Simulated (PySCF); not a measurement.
Gas-phase reaction: 3 InCH3 + C3H5 (allyl) ⇌ 3 InH3 + C6H5 (phenyl)

Computed with PySCF and rigid-rotor harmonic-oscillator thermochemistry at 1 bar. S°(298 K) at PBE0/def2-TZVP differs from the NASA 1993 table for C3H5 (allyl) (-17 J/mol/K); whether the harmonic model or the table's entry is off was not settled. † marks an energy on the PBE0/def2-TZVP geometry and frequencies; other levels use their own. Open shells (unrestricted): C3H5 (allyl) (multiplicity 2), C6H5 (phenyl) (multiplicity 2); the rest are closed-shell singlets. B3LYP is the form with VWN-RPA correlation. In: scalar-relativistic def2 core potential, no spin-orbit coupling. InCH3, InH3: computed as isolated molecules; such fragments, hydroxides, amides, oligomers or adducts are transient or little studied in the gas. The harmonic model lacks anharmonicity and excited electronic states, which grow with temperature; levels with a mode under 35 cm⁻¹ are left out.

ΔH° and ΔS° at 298 K: B3LYP/def2-TZVP† 320 kJ, -60 J/K; BLYP/def2-TZVP† 340 kJ, -60 J/K; M06-2X/def2-TZVP† 308 kJ, -60 J/K; PBE/def2-SVP 273 kJ, -62 J/K; PBE/def2-TZVP† 296 kJ, -60 J/K; PBE0/def2-SVP† 263 kJ, -60 J/K.

Problem. With the heat capacities included, give log10 K (1 bar) at 800, 1200, 1400, 1600, 1800 K from B3LYP/def2-TZVP†, BLYP/def2-TZVP†, M06-2X/def2-TZVP†, PBE/def2-SVP, PBE/def2-TZVP†, PBE0/def2-SVP†.

Solution. 
```tsv
T (K)	B3LYP/def2-TZVP†	BLYP/def2-TZVP†	M06-2X/def2-TZVP†	PBE/def2-SVP	PBE/def2-TZVP†	PBE0/def2-SVP†
800	-23.9	-25.1	-23.1	-20.9	-22.2	-20.1
1200	-16.6	-17.4	-16.1	-14.6	-15.5	-14.1
1400	-14.4	-15.2	-14.0	-12.8	-13.5	-12.3
1600	-12.8	-13.4	-12.4	-11.3	-12.0	-11.0
1800	-11.5	-12.1	-11.2	-10.2	-10.8	-9.9
```
